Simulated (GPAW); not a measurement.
# N K ELNES/XANES of rock-salt (TiN)₁₋ₓ(ZrN)ₓ at x = 0.25 from DFT

What does the N K edge look like in rock-salt (TiN)₁₋ₓ(ZrN)ₓ at x = 0.25?

Calculated with GPAW 26.7.0; X-ray absorption from dipole matrix elements to empty bands, plane-wave PAW PBE.

### Step 1. Set-up

The cell holds 16 atoms: 6 Ti, 8 N and 2 Zr. Its edges and angles: a = 6.116 Å, b = 6.116 Å, c = 6.116 Å, α = 60.0°, β = 60.0°, γ = 60.0°. 16-atom rock-salt cell, 2 of 8 Ti sites taken by Zr at random, lattice constants typed for the ends and interpolated (Vegard).

As a file:

```cif
data_structure
_symmetry_space_group_name_H-M 'P 1'
_symmetry_Int_Tables_number 1
_cell_length_a 6.1158
_cell_length_b 6.1158
_cell_length_c 6.1158
_cell_angle_alpha 60.000
_cell_angle_beta 60.000
_cell_angle_gamma 60.000
_cell_volume 161.75
loop_
_atom_site_label
_atom_site_type_symbol
_atom_site_fract_x
_atom_site_fract_y
_atom_site_fract_z
_atom_site_occupancy
Ti1 Ti 0.99954 0.00041 0.99970 1
N2 N 0.75167 0.24999 0.25024 1
Ti3 Ti 0.99828 0.99838 0.50009 1
N4 N 0.75003 0.24927 0.74997 1
Ti5 Ti 0.99866 0.50329 0.99873 1
N6 N 0.74759 0.74801 0.25153 1
Ti7 Ti 0.99822 0.49901 0.49909 1
N8 N 0.75311 0.74950 0.74829 1
Ti9 Ti 0.49961 0.99924 0.00360 1
N10 N 0.24961 0.24526 0.25329 1
Zr11 Zr 0.49755 0.99929 0.50040 1
N12 N 0.25263 0.24801 0.75114 1
Zr13 Zr 0.49941 0.49956 0.99643 1
N14 N 0.25076 0.75344 0.25257 1
Ti15 Ti 0.50021 0.49861 0.50024 1
N16 N 0.25395 0.74841 0.74752 1
```

### Step 2. Relaxation

Bond lengths around the absorber set the edge shape, so the atoms are relaxed before any spectrum.

The input, relax.py:

```python
import numpy as np
from ase import Atoms
from ase.parallel import parprint, paropen
from gpaw import GPAW, PW, FermiDirac, Mixer, MixerDif, setup_paths
from ase.optimize import BFGS

atoms = Atoms('TiNTiNTiNTiNTiNZrNZrNTiN',
    cell=[[0, 4.3245, 4.3245],
     [4.3245, 0, 4.3245],
     [4.3245, 4.3245, 0]],
    scaled_positions=[[0.999541, 0.000414, 0.999697],
     [0.751672, 0.249988, 0.25024],
     [0.998275, 0.998377, 0.500089],
     [0.750027, 0.249274, 0.74997],
     [0.99866, 0.503294, 0.998728],
     [0.747589, 0.748006, 0.251529],
     [0.998216, 0.499009, 0.499091],
     [0.753112, 0.749499, 0.748286],
     [0.499615, 0.999242, 0.003599],
     [0.249608, 0.245261, 0.253292],
     [0.497545, 0.999286, 0.500395],
     [0.25263, 0.248011, 0.751136],
     [0.499415, 0.49956, 0.996427],
     [0.250758, 0.75344, 0.252569],
     [0.500205, 0.498614, 0.500243],
     [0.253955, 0.74841, 0.747519]],
    pbc=True)
atoms.calc = GPAW(legacy_gpaw=True, mode=PW(500, force_complex_dtype=True), xc='PBE', setups={},
    kpts={'size': (4, 4, 4), 'gamma': True}, occupations=FermiDirac(0.08),
    charge=0, mixer=Mixer(0.1, 5, 50), maxiter=150,
    convergence={'density': 0.0001, 'eigenstates': 1e-6}, txt='relax.txt')
steps = []
opt = BFGS(atoms, logfile='-')
opt.attach(lambda: steps.append([atoms.get_potential_energy(), float(np.linalg.norm(atoms.get_forces(), axis=1).max())]))
done = opt.run(fmax=0.05, steps=30)
out = dict(done=bool(done), steps=steps, frac=atoms.get_scaled_positions().tolist())
import json
with paropen('out.json', 'w') as f:
    json.dump(out, f)
```

Started as:

```console
$ OMP_NUM_THREADS=1 mpirun -n 4 gpaw python relax.py
```

Numbers of over 12 decimals in the logs are rounded to 6 here.

The log of the run:

```text
Input parameters:
  convergence: {density: 0.0001,
                eigenstates: 1e-06}
  kpts: {gamma: True,
         size: (4, 4, 4)}
  maxiter: 150
  mixer: {backend: pulay,
          beta: 0.1,
          method: separate,
          nmaxold: 5,
          weight: 50}
  mode: {ecut: 500.0,
         force_complex_dtype: True,
         name: pw}
  occupations: {fixmagmom: False,
                name: fermi-dirac,
[...]
15 N    -0.00211   -0.02023   -0.02003
Step     Time          Energy          fmax
BFGS:    0 02:10:21     -144.024755        1.698317
BFGS:    1 02:11:20     -144.159105        1.144022
BFGS:    2 02:12:34     -144.293844        0.180901
BFGS:    3 02:13:12     -144.296656        0.097485
BFGS:    4 02:13:50     -144.297585        0.061092
BFGS:    5 02:14:19     -144.297983        0.058874
BFGS:    6 02:15:02     -144.297352        0.120283
BFGS:    7 02:15:40     -144.298235        0.034795
[key lines of the parts left out:]
Converged after 7 iterations.
Dipole moment: (0.166270, -0.097447, 0.346444) |e|*Ang
Free energy:   -144.298235
Fermi level: 12.55709
```

It took 7.4 min on 4 MPI ranks of Arm Neoverse V1, shared host; peak memory 0.41 GiB.

In 7 steps the energy fell by 272 meV (energies extrapolated to zero smearing) and the largest force to 0.035 eV/Å. Atom 16 (N; the text counts from 1, the script from 0) is among those that moved most, by 0.08 Å.

### Step 3. The field without a hole

A plain self-consistent run shows whether there is a gap, which decides the set-up of the core-hole run.

The input, scf.py:

```python
import numpy as np
from ase import Atoms
from ase.parallel import parprint, paropen
from gpaw import GPAW, PW, FermiDirac, Mixer, MixerDif, setup_paths
from gpaw.test import gen
setup_paths.insert(0, '.')
gen('N', name='nch1s', xcname='PBE', corehole=(1, 0, 0), write_xml=True)
from gpaw.mpi import world
world.barrier()

atoms = Atoms('TiNTiNTiNTiNTiNZrNZrNTiN',
    cell=[[0, 4.3245, 4.3245],
     [4.3245, 0, 4.3245],
     [4.3245, 4.3245, 0]],
    scaled_positions=[[0.9998937, 0.9996935, 0.0002783],
     [0.7615409, 0.2493937, 0.2502183],
     [0.0000522, 0.9992615, 0.5000614],
     [0.7554979, 0.2437705, 0.7448216],
     [0.999983, 0.499658, 0.9999361],
     [0.755582, 0.7438613, 0.244638],
     [0.9997362, 0.4993825, 0.4994682],
     [0.7613656, 0.7492998, 0.7502217],
     [0.5004336, 0.9991591, 0.0009055],
     [0.2388893, 0.2492863, 0.2501774],
     [0.4998769, 0.9993378, 0.5003624],
     [0.244506, 0.2549676, 0.755757],
     [0.5000313, 0.4994313, 0.0000738],
     [0.2444108, 0.7548977, 0.2559215],
     [0.5002825, 0.4989962, 0.5002313],
     [0.2390407, 0.7493999, 0.7501472]],
    pbc=True)
atoms.calc = calc = GPAW(legacy_gpaw=True, mode=PW(500, force_complex_dtype=True), xc='PBE', setups={1: 'nch1s'},
    kpts={'size': (5, 5, 5), 'gamma': True}, occupations=FermiDirac(0.05),
    charge=0, mixer=Mixer(0.1, 5, 50), maxiter=150,
    convergence={'density': 0.0001, 'eigenstates': 1e-6}, txt='scf.txt')
energy = atoms.get_potential_energy() + calc.get_reference_energy()
ef = calc.get_fermi_level()
out = dict(energy=energy, fermi=ef, forces=atoms.get_forces().tolist())
parprint(f'all-electron energy {energy:.4f} eV, Fermi level {ef:.4f} eV')
ev = np.array([[calc.get_eigenvalues(k, s) for k in range(len(calc.get_ibz_k_points()))] for s in range(calc.get_number_of_spins())])
out['homo'], out['lumo'], out['counts'] = ev[ev < ef].max(), ev[ev > ef].min(), sorted(set((ev < ef).sum((0, 2)).tolist()))
out['filled'] = (ev[:, 0] < ef).sum(1).tolist()
import json
with paropen('out.json', 'w') as f:
    json.dump(out, f)
```

Started as:

```console
$ OMP_NUM_THREADS=1 mpirun -n 4 gpaw python scf.py
```

The log of the run:

```text
Input parameters:
  convergence: {density: 0.0001,
                eigenstates: 1e-06}
  kpts: {gamma: True,
         size: (5, 5, 5)}
  maxiter: 150
  mixer: {backend: pulay,
          beta: 0.1,
          method: separate,
          nmaxold: 5,
          weight: 50}
  mode: {ecut: 500.0,
         force_complex_dtype: True,
         name: pw}
  occupations: {fixmagmom: False,
                name: fermi-dirac,
                width: 0.05}
  setups: {1: nch1s}
  xc: PBE

Initialize ...

[... PAW data sets ...]

Reference energy: -346985.000287  # eV

Spin-paired calculation

[... convergence settings ...]
Symmetries present (total): 1
  [... symmetry matrices ...]

125 k-points: 5 x 5 x 5 Monkhorst-Pack grid
63 k-points in the irreducible part of the Brillouin zone
       k-points in crystal coordinates                weights
   0:     0.00000000    0.00000000    0.00000000          1/125
   1:     0.00000000    0.00000000    0.20000000          2/125
   2:     0.00000000    0.00000000    0.40000000          2/125
   3:     0.00000000    0.20000000   -0.40000000          2/125
   4:     0.00000000    0.20000000   -0.20000000          2/125
   5:     0.00000000    0.20000000    0.00000000          2/125
   6:     0.00000000    0.20000000    0.20000000          2/125
   7:     0.00000000    0.20000000    0.40000000          2/125
   8:     0.00000000    0.40000000   -0.40000000          2/125
   9:     0.00000000    0.40000000   -0.20000000          2/125
          ...
  62:     0.40000000    0.40000000    0.40000000          2/125

Wave functions: Plane wave expansion
  Cutoff energy: 500.000 eV
  Number of coefficients (min, max): 4076, 4125
  Pulay-stress correction: 0.000000 eV/Ang^3 (de/decut=0.000000)
  Using FFTW library
  Wavefunction extrapolation:
    Improved wavefunction reuse through dual PAW basis

Occupation numbers: Fermi-Dirac:
  width: 0.0500  # eV

Eigensolver
   Davidson(niter=2)

Densities:
  Coarse grid: 32*32*32 grid
  Fine grid: 64*64*64 grid
  Total Charge: 0.000000

Density mixing:
  Method: separate
  Backend: pulay
  Linear mixing parameter: 0.1
  old densities: 5
  Width of damping distribution: 1.1
  Damping of long wavelength oscillations: 50

[... Hamiltonian set-up ...]
Number of atoms: 16
Number of atomic orbitals: 136
Number of bands in calculation: 86
Number of valence electrons: 136
Bands to converge: occupied

... initialized

Initializing position-dependent things.

Density initialized from atomic densities
Creating initial wave functions:
  86 bands from LCAO basis set

             Ti      Ti
                    N
               Ti
             N     Zr
            Ti N
        N    Ti    N

       Zr   N    Ti
              N
       N

Atomic positions and initial magnetic moments

Positions:
   0 Ti     4.324378    4.325244    8.647215    ( 0.0000,  0.0000,  0.0000)
   1 N      2.160572    4.375353    4.371787    ( 0.0000,  0.0000,  0.0000)
   2 Ti     6.483822    2.162741    4.321532    ( 0.0000,  0.0000,  0.0000)
   3 N      4.275167    6.488132    4.321336    ( 0.0000,  0.0000,  0.0000)
   4 Ti     6.484995    8.648650    6.485198    ( 0.0000,  0.0000,  0.0000)
   5 N      4.274765    4.325451    6.484343    ( 0.0000,  0.0000,  0.0000)
   6 Ti     4.319530    6.483309    6.482939    ( 0.0000,  0.0000,  0.0000)
[...]
13 N      4.371288    2.163687    4.321510    ( 0.0000,  0.0000,  0.0000)
  14 Ti     4.321159    4.326722    4.321381    ( 0.0000,  0.0000,  0.0000)
  15 N      6.484791    4.277743    4.274511    ( 0.0000,  0.0000,  0.0000)

Unit cell:
           periodic     x           y           z      points  spacing
  1. axis:    yes    0.000000    4.324500    4.324500    32     0.1560
  2. axis:    yes    4.324500    0.000000    4.324500    32     0.1560
  3. axis:    yes    4.324500    4.324500    0.000000    32     0.1560

  Lengths:   6.115767   6.115767   6.115767
  Angles:   60.000000  60.000000  60.000000

Effective grid spacing dv^(1/3) = 0.1703

iter:   1  -159.589843
iter:   2  -149.987259   -0.38  -0.97
iter:   3  -143.828515   +0.26  -1.10
iter:   4  -144.214808   -0.61  -1.56
iter:   5  -145.710716   -0.98  -1.55
iter:   6  -144.846087   -0.40  -1.47
iter:   7  -144.570761   -1.43  -1.94
iter:   8  -144.338116   -1.59  -2.08
iter:   9  -144.340250   -2.77  -2.66
iter:  10  -144.361560c  -2.45  -2.74
iter:  11  -144.337756c  -2.82  -2.55
iter:  12  -144.340160c  -4.28  -3.00
iter:  13  -144.338000c  -3.52  -2.92
iter:  14  -144.338103c  -3.94  -3.44
iter:  15  -144.338653c  -4.39  -3.67
iter:  16  -144.338067c  -4.38  -3.26
iter:  17  -144.338069c  -4.81  -3.77
iter:  18  -144.338095c  -5.17  -4.00c
iter:  19  -144.338112c  -5.21  -4.18c
iter:  20  -144.338092c  -6.04c -4.07c

Converged after 20 iterations.

Dipole moment: (0.166181, -0.097408, 0.346675) |e|*Ang

Energy contributions relative to reference atoms: (reference = -346985.000287)

Kinetic:       +124.269819
Potential:     -128.309242
External:        +0.000000
XC:            -140.243275
Entropy (-ST):   -0.050375
Local:           -0.030206
SIC:             +0.000000
--------------------------
Free energy:   -144.363280
Extrapolated:  -144.338092

Showing only first 2 kpts
 Kpt  Band  Eigenvalues  Occupancy
  0    66     10.37324    2.00000
  0    67     12.00153    1.99999
  0    68     12.00748    1.99999
  0    69     12.00857    1.99999

  1    66     10.41671    2.00000
  1    67     12.25437    1.99903
  1    68     12.26384    1.99882
  1    69     12.39035    1.98534

Fermi level: 12.63578

No gap
No difference between direct/indirect transitions

Forces in eV/Ang:
  0 Ti   -0.00599    0.00297    0.00052
  1 N     0.00155   -0.02523   -0.02072
  2 Ti    0.01112    0.01635    0.00328
  3 N    -0.01387   -0.00340    0.00452
  4 Ti   -0.00879    0.01718    0.00055
  5 N    -0.00109   -0.00024   -0.00212
  6 Ti    0.02091    0.02418    0.00611
[...]
13 N    -0.01632   -0.00105    0.00532
 14 Ti    0.00952   -0.00723    0.00077
 15 N    -0.00023   -0.01337   -0.01488
Scalar-relativistic atomic PBE calculation for N (Nitrogen, Z=7)
Core hole in 1s state (1s occupation: 2.0)
300 radial gridpoints.
|------------------------------------------------|
|------------------------------------------------|
[... the atom generator's iteration count ...]

Energy contributions:
-------------------------
Kinetic:      +54.339986
XC:            -6.566540
Potential:   -102.225710
-------------------------
Total:        -54.452265

state      eigenvalue         ekin         rmax
-----------------------------------------------
1s^2.0 :   -14.137683    22.057244        0.148
2s^2.0 :    -0.682897     2.376541        1.013
2p^3.0 :    -0.260504     1.824138        0.974
-----------------------------------------------
(units: Bohr and Hartree)

Generating PAW setup
Kinetic energy of the core from tauc = 44.141722
Cutoffs:
rc(s)=1.140
rc(p)=1.000
rc(d)=1.090
rc(vbar)=1.120
rc(comp)=1.090
rc(nct)=1.140

Kinetic energy of the core states: 44.114489
Charge: 0.0
Core electrons: 2.0
Valence electrons: 5.0
Pseudo-core charge: 0.012446
Shape function alpha=8.417
Pseudo-electron charge 5.019651
state    eigenvalue         norm
--------------------------------
2s(2) :    -0.682897     1.073459
*s    :     0.317103
2p(3) :    -0.260504     0.953429
*p    :     0.739496
*d    :     0.000000
--------------------------------

Diagonalizing with gridspacing h=0.050

state   all-electron     PAW
-------------------------------
2s:      -0.682897    -0.683965
2p:      -0.260504    -0.262602
*d:                    0.047814
*f:                    0.075943
-------------------------------
all-electron energy -347129.3384 eV, Fermi level 12.6358 eV
```

Run time: 3.7 min. Hardware: 4 MPI ranks; peak memory 0.47 GiB.

The mesh shows no gap, so the system is treated as a metal and the core electron is put at the Fermi level (neutral cell).

### Step 4. Cell without a hole, the energy reference

The photon energy needs a difference of total energies, so the cell and mesh of the coming hole run are first run without a hole.

scf.py, as its differences from that of step 3:

```diff
@@ -32,3 +32,3 @@
 atoms.calc = calc = GPAW(legacy_gpaw=True, mode=PW(500, force_complex_dtype=True), xc='PBE', setups={1: 'nch1s'},
-    kpts={'size': (5, 5, 5), 'gamma': True}, occupations=FermiDirac(0.05),
+    kpts={'size': (4, 4, 4), 'gamma': True}, occupations=FermiDirac(0.1),
     charge=0, mixer=Mixer(0.1, 5, 50), maxiter=150,
```

The log of the run:

```text
Input parameters:
  convergence: {density: 0.0001,
                eigenstates: 1e-06}
  kpts: {gamma: True,
         size: (4, 4, 4)}
  maxiter: 150
  mixer: {backend: pulay,
          beta: 0.1,
          method: separate,
          nmaxold: 5,
          weight: 50}
  mode: {ecut: 500.0,
         force_complex_dtype: True,
         name: pw}
  occupations: {fixmagmom: False,
                name: fermi-dirac,
[...]
2s(2) :    -0.682897     1.073459
*s    :     0.317103
2p(3) :    -0.260504     0.953429
*p    :     0.739496
*d    :     0.000000
--------------------------------

Diagonalizing with gridspacing h=0.050

state   all-electron     PAW
-------------------------------
2s:      -0.682897    -0.683965
2p:      -0.260504    -0.262602
*d:                    0.047814
*f:                    0.075943
-------------------------------
all-electron energy -347129.2122 eV, Fermi level 12.5560 eV
[key lines of the parts left out:]
Converged after 18 iterations.
Dipole moment: (0.166309, -0.097373, 0.346500) |e|*Ang
Free energy:   -144.350069
Fermi level: 12.55600
```

It took 2 min on 4 MPI ranks; peak memory 0.4 GiB.

Reference energy: -347129.212 eV with the cores included.

(Part 1 of 3 ends here.)

[Banner, clock and machine lines of the logs are left out without a mark of their own.]

[Logs are printed without paths, hosts, clocks, repeated set-up lines and the standing remarks that a program may print on its own settings, such as how far it seeks lower states.]

[Hosts, paths, dates, database ids (printed as entryN), source tags and the programs' standing remarks are cut or masked in the printed files.]

[Lists of maxima count a maximum above −3 eV only where it reaches 4 % of the highest in the window and stands out from its surroundings by 2 % of it (1.5 % where it reaches 55 %); shoulders and weaker maxima are passed over, and of the rest the first, up to two pre-edge ones and the few strongest are named.]
